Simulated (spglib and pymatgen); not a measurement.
Space group I4/mmm (No. 139); a = b = 4.2998 Å, c = 14.8357 Å, α = β = γ = 90.00°

| atom | site | symmetry | x | y | z |
|---|---|---|---|---|---|
| Cs | 4e | 4mm | 0.0000 | 0.0000 | 0.3537 |
| Mg | 2a | 4/mmm | 0.0000 | 0.0000 | 0.0000 |
| H | 4c | mmm. | 0.0000 | 0.5000 | 0.0000 |
| H | 4e | 4mm | 0.0000 | 0.0000 | 0.1308 |

List all atoms of the conventional cell.

14 atoms, in fractional coordinates:

| atom | x | y | z |
|---|---|---|---|
| Cs | 0.0000 | 0.0000 | 0.3537 |
| Cs | 0.0000 | 0.0000 | 0.6463 |
| Cs | 0.5000 | 0.5000 | 0.1463 |
| Cs | 0.5000 | 0.5000 | 0.8537 |
| Mg | 0.0000 | 0.0000 | 0.0000 |
| Mg | 0.5000 | 0.5000 | 0.5000 |
| H | 0.0000 | 0.5000 | 0.0000 |
| H | 0.0000 | 0.5000 | 0.5000 |
| H | 0.5000 | 0.0000 | 0.0000 |
| H | 0.5000 | 0.0000 | 0.5000 |
| H | 0.0000 | 0.0000 | 0.1308 |
| H | 0.0000 | 0.0000 | 0.8692 |
| H | 0.5000 | 0.5000 | 0.3692 |
| H | 0.5000 | 0.5000 | 0.6308 |

The structure is the DFT-relaxed one (GGA, GGA+U or r2SCAN) of Materials Project entry mp-23752. Worked out with spglib and pymatgen to 0.01 Å.
